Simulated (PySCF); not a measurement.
Gas-phase reaction: 2 B(OH)₃ + 2 B₂O₃ → 6 BO + 3 H₂O₂

Computed with PySCF (xtb for GFN2) and rigid-rotor harmonic-oscillator thermochemistry at 1 bar. S°(298 K) at PBE0/def2-TZVP differs from the NASA 1993 table for H₂O₂ (-8 J/mol/K); whether the harmonic model or the table's entry is off was not settled. † marks an energy on the PBE0/def2-TZVP geometry and frequencies; other levels use their own. 6-31G* has spherical d functions here. Open shells (unrestricted): BO (multiplicity 2); the rest are closed-shell singlets. GFN2 has no spin-polarisation term. B3LYP is the form with VWN-RPA correlation. No R ln 2 is added for the mirror-image form of H₂O₂. The harmonic model lacks anharmonicity and excited electronic states, which grow with temperature; levels with a mode under 35 cm⁻¹ are left out. Internal rotation in B(OH)₃, H₂O₂ is treated as a harmonic vibration of one conformer, which makes the entropy rough. Soft modes under 120 cm⁻¹ make the harmonic entropy rough for B₂O₃. Warning, point group unlike the PBE0 one: B₂O₃, H₂O₂ (GFN2-xTB).

ΔH° and ΔS° at 298 K: B3LYP/6-31G* 3322 kJ, 790 J/K; B3LYP/def2-TZVP† 3306 kJ, 790 J/K; BLYP/def2-TZVP† 3178 kJ, 790 J/K; GFN2-xTB 3167 kJ, 792 J/K.

Task: With the heat capacities included, give log10 K (1 bar) at 500, 1000, 1400, 1600, 1800 K from B3LYP/6-31G*, B3LYP/def2-TZVP†, BLYP/def2-TZVP†, GFN2-xTB.

Result: 
```csv
T (K),B3LYP/6-31G*,B3LYP/def2-TZVP†,BLYP/def2-TZVP†,GFN2-xTB
500,-305.7,-304.1,-290.7,-289.5
1000,-132.6,-131.8,-125.1,-124.8
1400,-83.4,-82.9,-78.1,-78.1
1600,-68.1,-67.7,-63.5,-63.6
1800,-56.3,-55.9,-52.2,-52.4
```
